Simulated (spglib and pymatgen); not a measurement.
An unreduced description of a crystal follows.

```yaml
crystal:
  lattice:
    - [0.00000, 0.00000, 8.33580]
    - [8.27760, 0.00000, -8.33580]
    - [-4.13880, 7.16861, 0.00000]
  atoms:
    - { symbol: Nd, position: [0.96009, 0.70674, 0.97062] }
    - { symbol: Nd, position: [0.45462, 0.20128, 0.95968] }
    - { symbol: Nd, position: [0.96556, 0.21221, 0.98156] }
    - { symbol: Nd, position: [0.96556, 0.21221, 0.46515] }
    - { symbol: Nd, position: [0.44915, 0.69581, 0.46515] }
    - { symbol: Nd, position: [0.97103, 0.71768, 0.47609] }
    - { symbol: Nd, position: [0.45462, 0.20128, 0.47609] }
    - { symbol: Nd, position: [0.46009, 0.70674, 0.97062] }
    - { symbol: Rh, position: [0.01937, 0.04008, 0.63729] }
    - { symbol: Rh, position: [0.85270, 0.37341, 0.30395] }
    - { symbol: Rh, position: [0.56749, 0.04008, 0.63729] }
    - { symbol: Rh, position: [0.40082, 0.37341, 0.30395] }
    - { symbol: Si, position: [0.87410, 0.37321, 0.80385] }
    - { symbol: Si, position: [0.54608, 0.04028, 0.13739] }
    - { symbol: Si, position: [0.04118, 0.04028, 0.13739] }
    - { symbol: Si, position: [0.54087, 0.53998, 0.63708] }
    - { symbol: Si, position: [0.37441, 0.87351, 0.30416] }
    - { symbol: Si, position: [0.04577, 0.53998, 0.63708] }
    - { symbol: Si, position: [0.37900, 0.37321, 0.80385] }
    - { symbol: Si, position: [0.54087, 0.53998, 0.13739] }
    - { symbol: Si, position: [0.04577, 0.53998, 0.13739] }
    - { symbol: Si, position: [0.87931, 0.87351, 0.30416] }
    - { symbol: Si, position: [0.37441, 0.87351, 0.80385] }
    - { symbol: Si, position: [0.87931, 0.87351, 0.80385] }
```

Reduce this cell to its standard setting and name the space group.

Hexagonal, point group 6/mmm, Pearson symbol hP24; the primitive cell holds 24 atoms. Sites, in one of the equivalent choices of origin:

Space group P6₃/mmc (No. 194); a = b = 8.278 Å, c = 8.336 Å, α = β = 90.00°, γ = 120.00°

```csv
atom,site,symmetry,x,y,z
Nd,2b,-6m2,0.0000,0.0000,0.2500
Nd,6h,mm2,0.5055,0.0109,0.2500
Si,12k,.m.,0.3335,0.1668,0.0024
Rh,4f,3m.,0.3333,0.6667,0.0241
```

Structure: Materials Project mp-5082, relaxed with DFT. By spglib and pymatgen, symprec 0.01 Å.
